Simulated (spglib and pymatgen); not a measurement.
**ZnPd$_{3}$: a form to analyse**

Input:

```cif
data_Pd6Zn2
_chemical_formula_sum 'Zn2 Pd6'
_space_group_name_H-M_alt 'P 1'
_space_group_IT_number 1
_cell_length_a 5.49817
_cell_length_b 5.49817
_cell_length_c 4.46574
_cell_angle_alpha 90.000
_cell_angle_beta 90.000
_cell_angle_gamma 120.000
loop_
_space_group_symop_operation_xyz
  'x, y, z'
loop_
_atom_site_label
_atom_site_type_symbol
_atom_site_fract_x
_atom_site_fract_y
_atom_site_fract_z
_atom_site_occupancy
Zn1 Zn 0.33333 0.66667 0.75000 1
Zn2 Zn 0.66667 0.33333 0.25000 1
Pd1 Pd 0.16832 0.33665 0.25000 1
Pd2 Pd 0.83168 0.66335 0.75000 1
Pd3 Pd 0.83168 0.16832 0.75000 1
Pd4 Pd 0.16832 0.83168 0.25000 1
Pd5 Pd 0.66335 0.83168 0.25000 1
Pd6 Pd 0.33665 0.16832 0.75000 1
```

### Question
What is the symmetry of this crystal? Give space group, standard cell and sites.

### Answer
Hexagonal, point group 6/mmm, Pearson symbol hP8; the primitive cell holds 8 atoms. Sites, in one of the equivalent choices of origin:

Space group P6₃/mmc (No. 194); a = 5.4982 Å, b = 5.4982 Å, c = 4.4657 Å, α = 90.00°, β = 90.00°, γ = 120.00°

```csv
atom,site,symmetry,x,y,z
Zn,2d,-6m2,0.6667,0.3333,0.2500
Pd,6h,mm2,0.1683,0.3366,0.2500
```

Structure: Materials Project mp-971909, relaxed with DFT. (spglib and pymatgen; tolerance 0.01 Å.)
